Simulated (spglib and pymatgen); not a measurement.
```cif
data_P32Zn48
_chemical_formula_sum 'Zn48 P32'
_space_group_name_H-M_alt 'Ia-3'
_space_group_IT_number 206
_space_group_name_Hall '-I 2b 2c 3'
_cell_length_a 11.33941
_cell_length_b 11.33941
_cell_length_c 11.33941
_cell_angle_alpha 90.000
_cell_angle_beta 90.000
_cell_angle_gamma 90.000
loop_
_atom_site_label
_atom_site_type_symbol
_atom_site_symmetry_multiplicity
_atom_site_Wyckoff_symbol
_atom_site_fract_x
_atom_site_fract_y
_atom_site_fract_z
_atom_site_occupancy
Zn1 Zn 48 e 0.10924 0.35602 0.11895 1
P1 P 8 a 0.00000 0.00000 0.00000 1
P2 P 24 d 0.00000 0.25000 0.25902 1
```

Q: Compute the powder pattern for neutron radiation (λ = 1.5401 Å).

A: Simulated powder pattern, neutron, λ = 1.5401 Å (kinematic, ideal powder, no thermal factors, coherent scattering alone; the 30 strongest lines at most, above 1 %, up to 2θ = 90°):

```csv
2θ (°),I/Imax (%),hkl
19.15,4.9,(211)
27.21,28,(222)
29.44,20,(321)+(312)
31.52,5.0,(400)
33.49,1.1,(411)
37.15,17,(332)
43.67,1.1,(521)+(512)
45.18,100,(440)
49.50,2.9,(532)+(523)
53.55,25,(622)
54.85,6.7,(613)+(631)
56.13,1.0,(444)
57.40,1.4,(534)+(543)
59.87,22,(721)+(712)
64.65,18,(723)+(732)
65.81,23,(800)
71.49,1.6,(813)+(734)
72.60,14,(662)
73.71,6.0,(725)+(752)
78.07,9.8,(761)+(655)
80.22,3.6,(851)+(815)
82.36,13,(763)+(736)
83.42,57,(844)
84.48,2.4,(914)+(853)
86.60,7.9,(772)+(10 1 1)
89.78,17,(10 2 2)+(666)
```

Coordinates from mp-1197170 of the Materials Project (computed, not measured). Worked out with spglib and pymatgen to 0.01 Å.
